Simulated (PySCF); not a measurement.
Gas-phase reaction: ZrCl₃OH + HCl ⇌ ZrCl₄ + H₂O

Computed with PySCF and rigid-rotor harmonic-oscillator thermochemistry at 1 bar. † marks an energy on the PBE0/def2-TZVP geometry and frequencies; other levels use their own. MP2 freezes the core. All species are closed-shell singlets. Zr: scalar-relativistic def2 core potential, no spin-orbit coupling. ZrCl₃OH: computed as isolated molecules; such fragments, hydroxides, amides, oligomers or adducts are transient or little studied in the gas. MP2 isn't extrapolated to the basis-set limit.

ωB97X-V/def2-TZVP† gives ΔH°(298 K) = 0 kJ.

### Question
What do PBE0/def2-TZVP, r2SCAN/def2-TZVP†, MP2/def2-TZVPP† give?

### Answer
PBE0/def2-TZVP: -10 kJ; r2SCAN/def2-TZVP†: -9 kJ; MP2/def2-TZVPP†: -13 kJ. For scale, ΔH°(298 K) is 0 kJ at this level, -3 kJ at ωB97M-V/def2-TZVP†, and runs from -27 to 6 kJ over the 18 levels computed.
